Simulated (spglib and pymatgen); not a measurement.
Space group P6₃/mmc (No. 194); a = b = 5.8598 Å, c = 14.4781 Å, α = β = 90.00°, γ = 120.00°

```json
[
 {"atom": "Ba", "site": "4f", "symmetry": "3m.", "x": "0.6667", "y": "0.3333", "z": "0.0872"},
 {"atom": "Ba", "site": "2b", "symmetry": "-6m2", "x": "0.0000", "y": "0.0000", "z": "0.2500"},
 {"atom": "Zn", "site": "2a", "symmetry": "-3m.", "x": "0.0000", "y": "0.0000", "z": "0.0000"},
 {"atom": "Ir", "site": "4f", "symmetry": "3m.", "x": "0.3333", "y": "0.6667", "z": "0.1566"},
 {"atom": "O", "site": "6h", "symmetry": "mm2", "x": "0.0299", "y": "0.5150", "z": "0.2500"},
 {"atom": "O", "site": "12k", "symmetry": ".m.", "x": "0.1711", "y": "0.3422", "z": "0.0829"}
]
```

Q: How many optical modes are there at Γ, of which symmetry, and which show in IR and Raman spectra?

A: Point group 6/mmm, 30 atoms in the primitive cell, 90 modes. Γ = 5A1g + 2A2g + 6B1g + B2g + 6E1g + 8E2g + A1u + 7A2u + 2B1u + 6B2u + 9E1u + 7E2u. Acoustic: A2u + E1u. IR active: 6A2u + 8E1u. Raman active: 5A1g + 6E1g + 8E2g. Silent: 2A2g + 6B1g + B2g + A1u + 2B1u + 6B2u + 7E2u. (Labels as in phonopy's character tables, standard setting.)

The structure is the DFT-relaxed one (GGA, GGA+U or r2SCAN) of Materials Project entry mp-542939. (spglib and pymatgen; tolerance 0.01 Å.)
